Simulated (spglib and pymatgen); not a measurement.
Space group Pmma (No. 51); a = 4.5704 Å, b = 2.7751 Å, c = 4.8758 Å, α = β = γ = 90.00°

| atom | site | symmetry | x | y | z |
|---|---|---|---|---|---|
| Ti | 2e | mm2 | 0.2500 | 0.0000 | 0.7025 |
| Pd | 2f | mm2 | 0.2500 | 0.5000 | 0.1866 |

Problem. Describe the stacking of atomic layers parallel to (011) and the surface mesh of an ideal cut.

Solution. Surface mesh 4.570 Å × 5.610 Å, angle 90.0°, area 25.64 Å². The stacking repeats (up to a lateral shift) every 2.412 Å. Layers (atoms within 0.1 Å grouped), per mesh:

```json
[
 {"layer": "1", "height (Å)": "0.02", "atoms": "Ti Pd", "gap to next (Å)": "0.94"},
 {"layer": "2", "height (Å)": "0.96", "atoms": "Pd Ti", "gap to next (Å)": "1.47"}
]
```

Coordinates from mp-980094 of the Materials Project (computed, not measured). By spglib and pymatgen, symprec 0.01 Å.
